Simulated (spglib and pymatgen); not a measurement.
Space group P6₃/mmc (No. 194); a = b = 5.146 Å, c = 8.577 Å, α = β = 90.00°, γ = 120.00°

```json
[
 {"atom": "Zr", "site": "4f", "symmetry": "3m.", "x": "0.3333", "y": "0.6667", "z": "0.0676"},
 {"atom": "Ru", "site": "6h", "symmetry": "mm2", "x": "0.3438", "y": "0.1719", "z": "0.2500"},
 {"atom": "Ru", "site": "2a", "symmetry": "-3m.", "x": "0.0000", "y": "0.0000", "z": "0.0000"}
]
```

All Ru atoms are moved by 0.15 Å along [001], the rest is kept.

Problem. What space group results, and how do the sites split?

Solution. Hexagonal, point group 6mm (order 12, from 24), Pearson symbol hP12. Geometry alone; nothing is said of energy. Sites in one of the equivalent settings:

Space group P6₃mc (No. 186); a = b = 5.146 Å, c = 8.577 Å, α = β = 90.00°, γ = 120.00°

| atom | site | symmetry | x | y | z |
|---|---|---|---|---|---|
| Zr | 2b | 3m. | 0.3333 | 0.6667 | 0.4324 |
| Zr | 2b | 3m. | 0.3333 | 0.6667 | 0.0676 |
| Ru | 6c | .m. | 0.3438 | 0.1719 | 0.2675 |
| Ru | 2a | 3m. | 0.0000 | 0.0000 | 0.0175 |

The structure is the DFT-relaxed one (GGA, GGA+U or r2SCAN) of Materials Project entry mp-569979. Analysis: spglib and pymatgen, 0.01 Å.
